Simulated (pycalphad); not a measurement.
An equivalent pycalphad script:

```python
from pycalphad import Database, equilibrium, calculate, variables as v
import numpy as np
db = Database('COST507.tdb')
comps = ['CU', 'ZN', 'VA']
phases = ['BCC_B2', 'CUZN_GAMMA', 'FCC_A1', 'HCP_A3', 'HCP_ZN', 'LIQUID']
eq = equilibrium(db, comps, phases, {v.X('ZN'): 0.0314, v.T: np.arange(1450, 349, -50), v.P: 101325, v.N: 1}, output=['HM', 'SM'])
```

Computed with pycalphad from the COST 507 light-alloy database (1999), at 1 atm. No gas phase is included, though pure Zn would boil below 1450 K. The data set is of 1999 and partly superseded. Amounts are mole fractions of atoms. Kinetics are ignored, which matters at the lower temperatures.

Results at three of the temperatures:

```
T = 500.00 K, P = 101325 Pa, N = 1 mol of atoms
G = -19582 J/mol, H = 4250 J/mol, S = 47.66 J/(mol K)  (SER reference)
chemical potentials (J/mol): Cu -18133, Zn -64264
phase             fraction      x(Cu)      x(Zn)
FCC_A1              1.0000     0.9686     0.0314
```

```
T = 400.00 K, P = 101325 Pa, N = 1 mol of atoms
G = -15094 J/mol, H = 1665 J/mol, S = 41.90 J/(mol K)  (SER reference)
chemical potentials (J/mol): Cu -13758, Zn -56306
phase             fraction      x(Cu)      x(Zn)
FCC_A1              1.0000     0.9686     0.0314
```

```
T = 350.00 K, P = 101325 Pa, N = 1 mol of atoms
G = -13082 J/mol, H = 401 J/mol, S = 38.52 J/(mol K)  (SER reference)
chemical potentials (J/mol): Cu -11802, Zn -52565
phase             fraction      x(Cu)      x(Zn)
FCC_A1              1.0000     0.9686     0.0314
```

Changes of the phase set, refined by bisection:

```csv
T (K),phases above,phases below
1346.7,liquid,fcc + liquid
1342.4,fcc + liquid,fcc
```

FCC_A1 is fcc. In Cu-Zn the hcp model also describes the ε phase near CuZn₄.
